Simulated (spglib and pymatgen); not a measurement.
Simulated powder pattern, Cu Kα, λ = 1.54184 Å (kinematic, ideal powder, no thermal factors, no anomalous dispersion; the 14 strongest lines at most, above 1 %, up to 2θ = 90°):

| 2θ (°) | I/Imax (%) |
|---|---|
| 25.49 | 14 |
| 31.76 | 18 |
| 32.32 | 19 |
| 34.65 | 11 |
| 36.30 | 100 |
| 37.07 | 54 |
| 37.56 | 56 |
| 42.07 | 11 |
| 45.95 | 69 |
| 53.39 | 22 |
| 59.57 | 19 |
| 60.26 | 22 |
| 67.65 | 12 |
| 79.74 | 11 |

Task: Which structure gives this pattern?
A) Y2Co3Si5, Ibam (No. 72), a = 9.5268 Å, b = 11.2701 Å, c = 5.5397 Å, α = β = γ = 90.00°
B) Y2Si5Ir3, Ibam (No. 72), a = 9.9868 Å, b = 11.4628 Å, c = 5.8490 Å, α = β = γ = 90.00°
C) YCo9Si2, I4₁/amd, origin choice 1 (No. 141), a = b = 9.6497 Å, c = 6.2554 Å, α = β = γ = 90.00°
D) Y2Co3Si5, C2/c (No. 15), a = 10.7059 Å, b = 11.3600 Å, c = 5.4855 Å, α = γ = 90.00°, β = 118.72°

Result: A, Y2Co3Si5, Ibam (No. 72), a = 9.5268 Å, b = 11.2701 Å, c = 5.5397 Å, α = β = γ = 90.00°

Other candidates: Y2Si5Ir3, DFT-relaxed, Materials Project mp-1189012; YCo9Si2, DFT-relaxed, Materials Project mp-1191660; Y2Co3Si5, DFT-relaxed, Materials Project mp-1188435.

The structure is the DFT-relaxed one (GGA, GGA+U or r2SCAN) of Materials Project entry mp-20618. (spglib and pymatgen; tolerance 0.01 Å.)
